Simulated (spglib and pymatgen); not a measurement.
An unreduced description of a crystal follows.

```
TlF3
1.0
    0.00000     0.00000     4.80009
    5.93319    -7.00646     4.80009
    0.00000     7.00646     4.80009
F Tl
12 4
Direct
  0.98071   0.63388   0.23221
  0.79583   0.13388   0.73221
  0.82321   0.26373   0.04531
  0.42933   0.13388   0.09871
  0.14147   0.96106   0.05939
  0.06743   0.76373   0.54531
  0.77497   0.96106   0.42589
  0.95985   0.46106   0.92589
  0.32635   0.46106   0.55939
  0.93247   0.33121   0.61279
  0.68825   0.83121   0.11279
  0.61421   0.63388   0.59871
  0.32802   0.92727   0.70885
  0.84722   0.16767   0.44925
  0.42766   0.66767   0.94925
  0.90846   0.42727   0.20885
```

Q: What is the symmetry of this crystal? Give space group, standard cell and sites.

A: Orthorhombic, point group mmm, Pearson symbol oP16; the primitive cell holds 16 atoms. Sites, in one of the equivalent choices of origin:

Space group Pnma (No. 62); a = 5.9332 Å, b = 7.0065 Å, c = 4.8001 Å, α = β = γ = 90.00°

| atom | site | symmetry | x | y | z |
|---|---|---|---|---|---|
| Tl | 4c | .m. | 0.3702 | 0.2500 | 0.0402 |
| F | 8d | 1 | 0.1636 | 0.0667 | 0.3424 |
| F | 4c | .m. | 0.0337 | 0.2500 | 0.8721 |

Coordinates from mp-2632 of the Materials Project (computed, not measured). By spglib and pymatgen, symprec 0.01 Å.
